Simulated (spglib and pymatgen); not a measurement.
Cs3Er2Br9 structure problem

An unreduced description of a crystal follows.

```yaml
crystal:
  lattice:
    - [-8.31852, 5.79642, 13.73521]
    - [-4.69580, 11.36824, 5.95445]
    - [-4.88813, 11.05268, -9.27571]
  atoms:
    - { symbol: Br, position: [0.43721, 0.69371, 0.18002] }
    - { symbol: Br, position: [0.09874, 0.36197, 0.01756] }
    - { symbol: Br, position: [0.80045, 0.98388, 0.36164] }
    - { symbol: Br, position: [0.46505, 0.63803, 0.70749] }
    - { symbol: Br, position: [0.13511, 0.31456, 0.54252] }
    - { symbol: Br, position: [0.77187, 0.51283, 0.36090] }
    - { symbol: Br, position: [0.63511, 0.96797, 0.54252] }
    - { symbol: Br, position: [0.10727, 0.84203, 0.01505] }
    - { symbol: Br, position: [0.47358, 0.14342, 0.70498] }
    - { symbol: Br, position: [0.27187, 0.67780, 0.36090] }
    - { symbol: Br, position: [0.96505, 0.81965, 0.70749] }
    - { symbol: Br, position: [0.28616, 0.67455, 0.86127] }
    - { symbol: Br, position: [0.97358, 0.29971, 0.70498] }
    - { symbol: Br, position: [0.59874, 0.51826, 0.01756] }
    - { symbol: Br, position: [0.78616, 0.98713, 0.86127] }
    - { symbol: Br, position: [0.93721, 0.34712, 0.18002] }
    - { symbol: Br, position: [0.30045, 0.14885, 0.36164] }
    - { symbol: Br, position: [0.60727, 0.02365, 0.01505] }
    - { symbol: Cs, position: [0.78616, 0.49123, 0.86127] }
    - { symbol: Cs, position: [0.46538, 0.15162, 0.20088] }
    - { symbol: Cs, position: [0.96538, 0.81201, 0.20088] }
    - { symbol: Cs, position: [0.10694, 0.84967, 0.52166] }
    - { symbol: Cs, position: [0.60694, 0.51006, 0.52166] }
    - { symbol: Cs, position: [0.28616, 0.17045, 0.86127] }
    - { symbol: Er, position: [0.18777, 0.02762, 0.66449] }
    - { symbol: Er, position: [0.88455, 0.63406, 0.05805] }
    - { symbol: Er, position: [0.38455, 0.63406, 0.05805] }
    - { symbol: Er, position: [0.68777, 0.02762, 0.66449] }
```

Find the space group, the conventional cell and the occupied Wyckoff positions.

Trigonal, point group -3m, Pearson symbol hR28; the primitive cell holds 28 atoms. Sites, in one of the equivalent choices of origin:

Space group R-3c, hexagonal axes (No. 167); a = b = 13.665 Å, c = 19.549 Å, α = β = 90.00°, γ = 120.00°

```
atom  site  symmetry       x       y       z
----  ----  --------  ------  ------  ------
Cs     18e        .2  0.3396  0.3396  0.2500
Er     12c        3.  0.0000  0.0000  0.1516
Br     18e        .2  0.1563  0.1563  0.7500
Br     36f         1  0.1761  0.1705  0.0879
```

Coordinates from mp-1193312 of the Materials Project (computed, not measured). Worked out with spglib and pymatgen to 0.01 Å.
